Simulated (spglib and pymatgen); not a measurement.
## CaAlPd in Pbcm

```cif
data_Al4Ca4Pd4
_chemical_formula_sum 'Ca4 Al4 Pd4'
_space_group_name_H-M_alt 'Pbcm'
_space_group_IT_number 57
_space_group_name_Hall '-P 2c 2b'
_cell_length_a 5.71036
_cell_length_b 7.87088
_cell_length_c 5.57798
_cell_angle_alpha 90.000
_cell_angle_beta 90.000
_cell_angle_gamma 90.000
loop_
_atom_site_label
_atom_site_type_symbol
_atom_site_symmetry_multiplicity
_atom_site_Wyckoff_symbol
_atom_site_fract_x
_atom_site_fract_y
_atom_site_fract_z
_atom_site_occupancy
Ca1 Ca 4 d 0.63668 0.09973 0.25000 1
Al1 Al 4 c 0.10412 0.25000 0.00000 1
Pd1 Pd 4 d 0.12695 0.97611 0.25000 1
```

**Question.** Describe the stacking of atomic layers parallel to (110) and the surface mesh of an ideal cut.

**Answer.** Surface mesh 5.578 Å × 9.724 Å, angle 90.0°, area 54.24 Å². The stacking repeats (up to a lateral shift) every 4.622 Å. Layers (atoms within 0.1 Å grouped), per mesh:

```json
[
 {"layer": "1", "height (Å)": "0.01", "atoms": "Al2 Pd", "gap to next (Å)": "0.41"},
 {"layer": "2", "height (Å)": "0.42", "atoms": "Ca", "gap to next (Å)": "0.74"},
 {"layer": "3", "height (Å)": "1.16", "atoms": "Pd", "gap to next (Å)": "0.31"},
 {"layer": "4", "height (Å)": "1.47", "atoms": "Ca", "gap to next (Å)": "0.34"},
 {"layer": "5", "height (Å)": "1.81", "atoms": "Ca", "gap to next (Å)": "0.31"},
 {"layer": "6", "height (Å)": "2.11", "atoms": "Pd", "gap to next (Å)": "0.74"},
 {"layer": "7", "height (Å)": "2.86", "atoms": "Ca", "gap to next (Å)": "0.41"},
 {"layer": "8", "height (Å)": "3.27", "atoms": "Pd Al2", "gap to next (Å)": "1.36"}
]
```

Structure: Materials Project mp-571039, relaxed with DFT. Worked out with spglib and pymatgen to 0.01 Å.
